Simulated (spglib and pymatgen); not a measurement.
Simulated powder pattern, Cu Kα1, λ = 1.54056 Å (kinematic, ideal powder, no thermal factors, no anomalous dispersion; the 14 strongest lines at most, above 1 %, up to 2θ = 90°):

```tsv
2θ (°)	I/Imax (%)
13.24	14
18.77	17
21.01	40
21.17	64
23.19	37
34.19	17
34.30	100
38.45	49
39.38	12
40.48	60
57.05	39
58.58	12
66.89	13
69.67	19
```

Task: Pick the candidate that matches the pattern.
A) Na2W4O13, P-1 (No. 2), a = 3.8519 Å, b = 8.3307 Å, c = 8.4198 Å, α = 95.66°, β = 103.09°, γ = 90.41°
B) NaTaO3, Pnma (No. 62), a = 5.5200 Å, b = 7.7747 Å, c = 5.4539 Å, α = β = γ = 90.00°
C) NaIO3, Pnma (No. 62), a = 6.3727 Å, b = 8.0074 Å, c = 5.7129 Å, α = β = γ = 90.00°
D) Na3CoO2, P4₂/mnm (No. 136), a = b = 9.4472 Å, c = 4.6791 Å, α = β = γ = 90.00°

Result: D, Na3CoO2, P4₂/mnm (No. 136), a = b = 9.4472 Å, c = 4.6791 Å, α = β = γ = 90.00°

Other candidates: NaIO3, DFT-relaxed, Materials Project mp-22989; Na2W4O13, DFT-relaxed, Materials Project mp-27248; NaTaO3, DFT-relaxed, Materials Project mp-3858.

The structure is the DFT-relaxed one (GGA, GGA+U or r2SCAN) of Materials Project entry mp-28824. Analysis: spglib and pymatgen, 0.01 Å.
